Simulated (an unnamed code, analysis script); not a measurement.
## From E(q) to J by hand: EuCd2P2

Spin spirals of EuCd2P2 were computed at several wavevectors. Derive the leading couplings by hand from a few of them, and predict one that is withheld.

Main program and level: unnamed code; PBEsol with U = 6 eV on Eu f (ortho-atomic projectors), PAW set soft_1.

The experiments to compare with:

“Optical properties and carrier localization in the layered phosphide EuCd2P2” (2022, arxiv:2209.10606) quotes from earlier work for EuCd2P2, trigonal layered P-3m1 (single crystal): ordering temperature (Neel temperature) about 11.5 K [literature value quoted in introduction].

### 1. The structure

It takes space group P-3m1 (No. 164, trigonal). The conventional cell has a = 4.340 Å, b = 4.340 Å, c = 7.133 Å, α = 90.00°, β = 90.00°, γ = 120.00°. Nearest to Eu lie 6 P at 3.06 Å. Cd has 4 P at 2.64 to 2.79 Å nearest. Nearest to P lie 4 Cd at 2.64 to 2.79 Å and 3 Eu at 3.06 Å. Farther neighbours are not listed.

The cell comes from the Materials Project, a database of computed structures, and the real compound, where it exists, may take another one.

### 2. One of the runs

The input, input.yaml:

```yaml
crystal:
  lattice:
    - [4.3397285508, 0.0, 0.0]
    - [-2.1698642754, 3.7583151705, 0.0]
    - [0.0, 0.0, 7.13261692]
  atoms:
    - { symbol: Eu, position: [0.0, 0.0, 0.0], spin: 6.88, spin_axis: [1.0, 0.0, 0.0] }
    - { symbol: Cd, position: [0.66666667, 0.33333333, 0.36159118] }
    - { symbol: Cd, position: [0.33333333, 0.66666667, 0.63840882] }
    - { symbol: P, position: [0.66666667, 0.33333333, 0.75297234] }
    - { symbol: P, position: [0.33333333, 0.66666667, 0.24702766] }
kpoints:
  mp_grid: { grid: [12, 12, 4] }
hamiltonian:
  xc: pbesol
  hubbard:
    projectors: ortho-atomic
    sites: [{ species: Eu, l: f, u_eff: 6.0 }]
  pseudopotentials: { kind: paw, paw: { folder: soft_1 }, xc_functional: pbe }
scf:
  occupations: { method: fermi_dirac, width: 0.05 }
  max_iter: 120
  convergence: { dr2_threshold: 1.0e-08 }
basis:
  ecutwfc: 420.0
magnetization:
  noncollinear: true
  spin_spiral: { q: [0.5, 0.0, 0.5] }
checkpoint:
  read: start
```

Run with:

```
dft run input.yaml --threads 4 --pin off --max-ram 11264MiB --backend cpu --events-out ev --progress --plain --runs-dir out
```

Numbers of over 12 decimals in the logs are rounded to 6 here.

What it wrote:

```text
[...]
E_vhub       = -20.536710  (the Hubbard potential's part of the band-sum identity)
  E_paw        = -15511.785676  (= ΣΔE_a)
  E_vpaw       = -1478.838146  (= ΣTr[D̂ρ^β])
  E_aug_tail   = 0.000628  (compensation charges beyond the density's cutoff)
  E_ewald      = -7366.684432
  E_core_change = 1.363840  (= ΣΔE_core)
  E_smearing   = -0.000026  (= −TS)
  E_closure    = 0.000000  (closes the sum)
  Σ components = -26516.014556   (vs F -26516.014556, Δ=0.00e0)
[key lines of the parts left out:]
SCF converged after 7 iterations
Magnetization: |M| = 6.7247 μB,  M = (+6.7247, -0.0000, +0.0000) μB
Free energy (F): -26516.014556 eV
Fermi energy:    10.873698 eV
```

It took 16 min on 4 threads of Arm Neoverse N1, shared host; peak memory 10 GiB.

### 3. The energies

All runs are this input with another q; energies count from q = 0, for the one Eu atom of the cell, with the moments at 90° to the axis. The moment in the atom's sphere stays within 1 % of 6.88 μB.

| q (reciprocal lattice) | E(q) − E(0) (meV) |
| --- | --- |
| (0.167, 0, 0) | 0.84 |
| (0.333, 0, 0) | ? |
| (0.5, 0, 0) | 3.24 |
| (0.333, 0.333, 0) | 4.17 |
| (0.167, 0.167, 0) | 2.08 |
| (0, 0, 0.5) | 0.10 |
| (0.167, 0, 0.5) | 1.08 |
| (0.333, 0, 0.5) | 2.74 |
| (0.5, 0, 0.5) | 3.42 |

Wanted: the energy at q = (0.333, 0, 0).

### 4. The model

With E = −Σ J_ij e_i·e_j over ordered pairs of unit vectors, a spiral of cone angle θ has e_i·e_j = cos²θ + sin²θ cos(2π q·n) for atoms a lattice vector n apart. So E(q) − E(0) = sin²θ Σ_shells J_s c_s(q), with c_s(q) = Σ_n [1 − cos(2π q·n)] over the vectors of shell s; here sin²θ = 1.

The nearest 3 shells of Eu: 6 atoms at 4.34 Å, 2 atoms at 7.13 Å and 6 atoms at 7.52 Å.

| q | c_1 | c_2 | c_3 |
| --- | --- | --- | --- |
| (0.167, 0, 0) | 2 | 0 | 5 |
| (0.333, 0, 0) | 6 | 0 | 9 |
| (0.5, 0, 0) | 8 | 0 | 8 |
| (0.333, 0.333, 0) | 9 | 0 | 0 |
| (0.167, 0.167, 0) | 5 | 0 | 8 |
| (0, 0, 0.5) | 0 | 4 | 0 |
| (0.167, 0, 0.5) | 2 | 4 | 5 |
| (0.333, 0, 0.5) | 6 | 4 | 9 |
| (0.5, 0, 0.5) | 8 | 4 | 8 |

### 5. Solving for the couplings

3 wavevectors fix 3 couplings:

- 9 J_1 + 0 J_2 + 0 J_3 = 4.17 meV, at q = (0.333, 0.333, 0)
- 5 J_1 + 0 J_2 + 8 J_3 = 2.08 meV, at q = (0.167, 0.167, 0)
- 0 J_1 + 4 J_2 + 0 J_3 = 0.10 meV, at q = (0, 0, 0.5)

The solution is J_1 = 0.463 meV, J_2 = 0.025 meV and J_3 = -0.0296 meV. The other points test it:

| q | from the model (meV) | computed (meV) |
| --- | --- | --- |
| (0.167, 0, 0) | 0.78 | 0.84 |
| (0.5, 0, 0) | 3.47 | 3.24 |
| (0.167, 0, 0.5) | 0.88 | 1.08 |
| (0.333, 0, 0.5) | 2.61 | 2.74 |
| (0.5, 0, 0.5) | 3.57 | 3.42 |

At the withheld point, 6 × (0.463) + 0 × (0.025) + 9 × (-0.0296) = 2.51 meV.

### 6. An ordering temperature

In mean field, classical unit spins order at k_BT = (2/3) J(q*), where J(q) = J(0) − Σ J_s c_s(q) and q* makes it largest. Here J(0) = 6 × (0.463) + 2 × (0.025) + 6 × (-0.0296) = 2.65 meV. No wavevector on a grid of twelfths raises it, so q* = 0. T = 2 × 2.652 / (3 × 0.08617) = 20.5 K.

### 7. Results

```json
{
  "predicted at the withheld point": "2.51 meV",
  "computed there": "2.43 meV",
  "J_1": "0.463 meV",
  "J_2": "0.025 meV",
  "J_3": "-0.0296 meV",
  "mean-field temperature by hand": "20.5 K"
}
```

What this shows: The model predicts 2.51 meV at the withheld point, and the run gave 2.43 meV, a miss of 2.0 % of the energy range. The points that fix the couplings were chosen among well-conditioned sets, weighing the miss at the visible test points against simple coefficients; there 3 shells miss by up to 0.23 meV, 5.4 % of the range. A least-squares fit of 5 shells to the points with a result, r.m.s. miss 0.041 meV, gives J_1 = 0.444, J_2 = 0.0605 and J_3 = -0.0363 meV and 20.7 K. Mean field leaves out fluctuations and runs high. No spin–orbit coupling is included.

Computed beside measured:

| quantity | measured | mean field, by hand |
| --- | --- | --- |
| ordering temperature (K) | 11.5 | 20.5 (+78.4 %) |

Measured values from arxiv:2209.10606 (2022).

How well it matches: The ordering temperature is off by +78.4 %: a clear miss. Mean-field temperatures run high for given couplings and spin length. No cell relaxation is part of this session.

[Logs and program files are shortened in this print: banners, set-up blocks, solver, clock and traceback lines can be left out without a mark of their own.]

[Logs are printed without paths, hosts, clocks, repeated set-up lines and the standing remarks that a program may print on its own settings, such as how far it seeks lower states.]

[Hosts, paths, dates, database ids (printed as entryN), source tags and the programs' standing remarks are cut or masked in the printed files.]
